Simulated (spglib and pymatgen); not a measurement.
An unreduced description of a crystal follows.

```
BaMo(PO4)2
1.0
    2.96499    -5.45836    -6.69293
    0.95708     5.27174     9.75263
   -4.85905    -1.75665     1.42639
Ba Mo O P
1 1 8 2
Direct
  0.27697   0.41554   0.84901
  0.27697   0.91554   0.34901
  0.84115   0.66905   0.86920
  0.84115   0.66905   0.39300
  0.93963   0.51284   0.18034
  0.61431   0.31824   0.51768
  0.43157   0.68166   0.42631
  0.12237   0.14942   0.27171
  0.71279   0.16203   0.82882
  0.71279   0.16203   0.30502
  0.96487   0.39178   0.19296
  0.58907   0.43930   0.50506
```

Q: What is the symmetry of this crystal? Give space group, standard cell and sites.

A: Monoclinic, point group 2/m, Pearson symbol mS24; the primitive cell holds 12 atoms. Sites, in one of the equivalent choices of origin:

Space group C2/m (No. 12); a = 8.390 Å, b = 5.360 Å, c = 7.985 Å, α = γ = 90.00°, β = 94.42°

```
atom  site  symmetry       x       y       z
----  ----  --------  ------  ------  ------
Ba      2a       2/m  0.0000  0.0000  0.0000
Mo      2c       2/m  0.5000  0.5000  0.5000
P       4i         m  0.1323  0.5000  0.2883
O       8j         1  0.0286  0.2619  0.3107
O       4i         m  0.1888  0.5000  0.1115
O       4i         m  0.2340  0.0000  0.5654
```

Structure: Materials Project mp-555549, relaxed with DFT. (spglib and pymatgen; tolerance 0.01 Å.)
